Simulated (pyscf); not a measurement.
Structures and frequencies: ωB97X-D3(BJ)/def2-SVP in PySCF. MP2 and CC: frozen core, UHF for open shells. ΔMP2 is the change of the MP2 total energy from the triple- to the quadruple-zeta basis.

Q: SH• (SMILES [SH]) + H₂C=CH₂ (SMILES C=C) → •H₂C–CH₂–SH (SMILES [CH2]CS)
Surface: doublet. Broken: none. Formed: C–S. Give ΔE‡ and ΔE from CCSD(T)/def2-TZVPP, relative to the separated reactants.

A: ΔE‡ = 0.03 eV, ΔE = -0.40 eV. CCSD(T)/def2-TZVPP + ΔMP2(QZVPP) gives 0.01 eV and -0.44 eV. Zero-point energy shifts the barrier by +0.06 eV. It is an addition, with an imaginary mode of 312i cm⁻¹. •H₂C–CH₂–SH lies 0.70 eV over its isomer H₃C–CH₂–S•, and others may lie lower still (electronic energy, ωB97M-D3(BJ)). One saddle was located; it need not be the lowest between these sides. The CCSD(T) − MP2 part came from the unnamed code, without density fitting, on the same reference. A UHF reference is spin-contaminated (<S²> up to 0.97), which harms MP2 most. Left out: the spin-orbit lowering of SH.
